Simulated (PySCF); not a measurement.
H₄Si₂.

```xyz
6

Si    -1.0746    -0.0597     0.0000
Si     1.0746     0.0597     0.0000
H     -1.8298     0.2454    -1.2330
H     -1.8298     0.2454     1.2330
H      1.8298    -0.2454     1.2330
H      1.8298    -0.2454    -1.2330
```

Geometry: TPSSh-D3(BJ)/def2-TZVP.

Calculation: PBE0/pcSseg-2 (PySCF). Non-relativistic, no solvent.

**Question.** Give the absolute GIAO shielding of each atom: isotropic value and principal components (ppm). (The exact figures need the calculation; the answer reports its results.)

**Answer.** 
| atom | σ(iso) | σ11 | σ22 | σ33 | span |
|---|---|---|---|---|---|
| Si1 | 256.2 | -14.1 | 353.3 | 429.5 | 443.6 |
| Si2 | 256.2 | -14.1 | 353.3 | 429.5 | 443.6 |
| H3 | 26.0 | 23.4 | 24.4 | 30.1 | 6.7 |
| H4 | 26.0 | 23.4 | 24.4 | 30.1 | 6.7 |
| H5 | 26.0 | 23.4 | 24.4 | 30.1 | 6.7 |
| H6 | 26.0 | 23.4 | 24.4 | 30.1 | 6.7 |
